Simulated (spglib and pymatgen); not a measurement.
# YIn₂Ni₉ structure problem

The cell below is in an arbitrary setting: basis, origin, orientation and order of atoms are not standard.

```
CELL_PARAMETERS angstrom
      8.22254     0.00000     4.82804
      8.22254    -8.22254     0.00000
      8.22254     0.00000     0.00000
ATOMIC_POSITIONS crystal
  In 0.66404 0.89790 0.30352
  In 0.66404 0.14672 0.80588
  In 0.66404 0.64672 0.05470
  In 0.66404 0.39790 0.05470
  Ni 0.16404 0.31653 0.19717
  Ni 0.41533 0.19885 0.30341
  Ni 0.16404 0.81653 0.32379
  Ni 0.41533 0.84577 0.30341
  Ni 0.16404 0.58562 0.78561
  Ni 0.91275 0.34577 0.15907
  Ni 0.16404 0.02231 0.55470
  Ni 0.16404 0.72809 0.91223
  Ni 0.91275 0.69885 0.45291
  Ni 0.91275 0.84577 0.80599
  Ni 0.41533 0.34577 0.65649
  Ni 0.16404 0.45900 0.32379
  Ni 0.16404 0.08562 0.19717
  Ni 0.16404 0.22809 0.78561
  Ni 0.16404 0.95900 0.91223
  Ni 0.16404 0.52231 0.55470
  Ni 0.41533 0.69885 0.95033
  Ni 0.91275 0.19885 0.80599
  Y  0.66404 0.52231 0.55470
  Y  0.66404 0.02231 0.55470
```

**Question.** Reduce this cell to its standard setting and name the space group.

**Answer.** Tetragonal, point group 4/mmm, Pearson symbol tP24; the primitive cell holds 24 atoms. Sites, in one of the equivalent choices of origin:

Space group P4/mbm (No. 127); a = 8.2225 Å, b = 8.2225 Å, c = 4.8280 Å, α = 90.00°, β = 90.00°, γ = 90.00°

| atom | site | symmetry | x | y | z |
|---|---|---|---|---|---|
| Y | 2a | 4/m.. | 0.0000 | 0.0000 | 0.0000 |
| In | 4g | m.2m | 0.1244 | 0.3756 | 0.0000 |
| Ni | 2c | m.mm | 0.0000 | 0.5000 | 0.5000 |
| Ni | 8j | m.. | 0.0633 | 0.2058 | 0.5000 |
| Ni | 8k | ..m | 0.3235 | 0.1765 | 0.2487 |

The structure is the DFT-relaxed one (GGA, GGA+U or r2SCAN) of Materials Project entry mp-672335. By spglib and pymatgen, symprec 0.01 Å.
